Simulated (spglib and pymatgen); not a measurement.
Space group C2/c (No. 15); a = 18.1624 Å, b = 11.1155 Å, c = 16.3414 Å, α = γ = 90.00°, β = 116.68°

```json
[
 {"atom": "Te", "site": "8f", "symmetry": "1", "x": "0.0016", "y": "0.2343", "z": "0.3895"},
 {"atom": "Te", "site": "8f", "symmetry": "1", "x": "0.3608", "y": "0.0237", "z": "0.1825"},
 {"atom": "Br", "site": "8f", "symmetry": "1", "x": "0.1180", "y": "0.2448", "z": "0.5491"},
 {"atom": "Br", "site": "8f", "symmetry": "1", "x": "0.0007", "y": "0.0076", "z": "0.3758"},
 {"atom": "Br", "site": "8f", "symmetry": "1", "x": "0.3728", "y": "0.2513", "z": "0.1919"},
 {"atom": "Br", "site": "8f", "symmetry": "1", "x": "0.4995", "y": "0.0095", "z": "0.1245"},
 {"atom": "Br", "site": "8f", "symmetry": "1", "x": "0.1121", "y": "0.2456", "z": "0.0626"},
 {"atom": "Br", "site": "8f", "symmetry": "1", "x": "0.2565", "y": "0.0195", "z": "0.0154"},
 {"atom": "Br", "site": "8f", "symmetry": "1", "x": "0.1284", "y": "0.2495", "z": "0.3135"},
 {"atom": "Br", "site": "8f", "symmetry": "1", "x": "0.2580", "y": "0.0092", "z": "0.2466"}
]
```

### Question
List the strongest reflections for Cu Kα radiation (λ = 1.54184 Å).

### Answer
Simulated powder pattern, Cu Kα, λ = 1.54184 Å (kinematic, ideal powder, no thermal factors, no anomalous dispersion; the 30 strongest lines at most, above 1 %, up to 2θ = 90°):

```
2θ (°)  d (Å)  I/Imax (%)                  hkl
------  -----  ----------  -------------------
9.64    9.171          19                (110)
10.00   8.842          14             (-1 1 1)
10.90   8.114          21                (200)
12.63   7.006          15                (111)
13.45   6.583          43             (-1 1 2)
16.72   5.301          12             (-3 1 1)
18.24   4.864          18                (310)
18.34   4.837          19             (-1 1 3)
19.36   4.585          20                (220)
19.67   4.512          11                (202)
19.69   4.509          11             (-4 0 2)
19.93   4.456          12             (-3 1 3)
20.08   4.422          17       (022)+(-2 2 2)
24.79   3.591          13             (-1 3 1)
27.09   3.292          65             (-2 2 4)
27.21   3.277          64                (420)
31.05   2.880         100                (204)
31.08   2.877          99             (-6 0 4)
32.21   2.779          87                (040)
44.35   2.043          34    (-4 0 8)+(-6 2 7)
44.67   2.029          33                (800)
45.35   2.000          62                (244)
45.37   1.999          61             (-6 4 4)
52.83   1.733          10       (-8 2 8)+(137)
54.38   1.687         9.9             (-2 6 4)
54.45   1.685         9.8                (460)
55.86   1.646          30             (-4 4 8)
56.14   1.638          30                (840)
74.16   1.279          11                (448)
74.23   1.278          11  (-12 4 8)+(-10 6 6)
```

Structure: Materials Project mp-1208424, relaxed with DFT. Worked out with spglib and pymatgen to 0.01 Å.
